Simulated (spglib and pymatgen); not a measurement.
## SmGa$_{3}$Cu: a form to analyse

The cell below is in an arbitrary setting: basis, origin, orientation and order of atoms are not standard.

```xyz
5
Lattice="3.6354 -2.9941 6.9420 -4.6535 3.6438 -1.2477 2.5186 -5.1368 -1.9389" Properties=species:S:1:pos:R:3 pbc="T T T"
Cu     0.6984    -1.7419     4.8288
Ga     1.2075    -2.0667     1.9816
Ga     3.7449    -4.8400     4.2393
Ga    -1.8390     1.0315     2.5711
Sm    -0.8647    -0.4072    -0.0658
```

**Question.** Reduce this cell to its standard setting and name the space group.

**Answer.** Tetragonal, point group -42m, Pearson symbol tI10; the primitive cell holds 5 atoms. Sites, in one of the equivalent choices of origin:

Space group I-4m2 (No. 119); a = b = 4.116 Å, c = 10.586 Å, α = β = γ = 90.00°

```tsv
atom	site	symmetry	x	y	z
Sm	2a	-4m2	0.0000	0.0000	0.0000
Ga	4e	2mm.	0.0000	0.0000	0.3843
Ga	2c	-4m2	0.0000	0.5000	0.2500
Cu	2d	-4m2	0.5000	0.0000	0.2500
```

Coordinates from mp-1219014 of the Materials Project (computed, not measured). Worked out with spglib and pymatgen to 0.01 Å.
